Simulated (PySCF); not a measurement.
**Worked example: entropy of an ideal gas**

SnH₂FCl, SMILES [F][SnH2][Cl].

Geometry: r2SCAN-D4/def2-TZVP. The def2 effective core potentials stand for the cores of Sn; spin–orbit coupling is left out.

r2SCAN-D4/def2-TZVP in PySCF 2.14.0 gives the harmonic wavenumbers 146, 381, 439, 497, 616, 647, 659, 1966, 1989 cm⁻¹ and the rotational temperatures 0.4333, 0.1363, 0.1077 K. The molar mass is 175.17 g/mol, the symmetry number 1, the spin multiplicity 1.

### Question
Work out the entropy at 298.15 K and 1 atm in the rigid-rotor, harmonic-oscillator model.

### Answer

Translation (Sackur–Tetrode at 1 atm): S = R[1.5 ln M + 2.5 ln T − 1.16487] = 173.2 J/(mol K).
Rotation: q = (√π/σ) T^1.5/√(θA θB θC) = 114000, S = R[ln q + 3/2] = 109.3 J/(mol K).
Vibration: with u = 1.4388 ν/T, each mode gives R[u/(e^u − 1) − ln(1 − e^−u)]:
| ν (cm⁻¹) | modes | u | S (J/(mol K)) |
|---|---|---|---|
| 146 | 1 | 0.70 | 11.40 |
| 381 | 1 | 1.84 | 4.33 |
| 439 | 1 | 2.12 | 3.47 |
| 497 | 1 | 2.40 | 2.79 |
| 616 | 1 | 2.97 | 1.77 |
| 647 | 1 | 3.12 | 1.57 |
| 659 | 1 | 3.18 | 1.50 |
| 1966 | 1 | 9.49 | 0.01 |
| 1989 | 1 | 9.60 | 0.01 |
These are all the modes. Sum 26.8 J/(mol K).
Spin: R ln 1 = 0.0 J/(mol K).
Total 309.3 J/(mol K); the program's own thermochemistry gives 309.3. Translation makes up 56 % and vibration 9 %. Anharmonicity, hindered rotation and orbital degeneracy are left out.
